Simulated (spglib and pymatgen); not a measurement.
**Li4H6Ru in R-3c**

Space group R-3c, hexagonal axes (No. 167); a = b = 8.0898 Å, c = 9.8599 Å, α = β = 90.00°, γ = 120.00°

```tsv
atom	site	symmetry	x	y	z
Li	6a	32	0.0000	0.0000	0.2500
Li	18e	.2	0.3848	0.3848	0.2500
H	36f	1	0.1888	0.1484	0.1006
Ru	6b	-3.	0.0000	0.0000	0.0000
```

### Question
Do the factor-group analysis of the Γ-point phonons.

### Answer
Point group -3m, 22 atoms in the primitive cell, 66 modes. Γ = 4A1g + 6A2g + 10Eg + 5A1u + 7A2u + 12Eu. Acoustic: A2u + Eu. IR active: 6A2u + 11Eu. Raman active: 4A1g + 10Eg. Silent: 6A2g + 5A1u. (Labels as in phonopy's character tables, standard setting.)

The structure is the DFT-relaxed one (GGA, GGA+U or r2SCAN) of Materials Project entry mp-642847. Analysis: spglib and pymatgen, 0.01 Å.
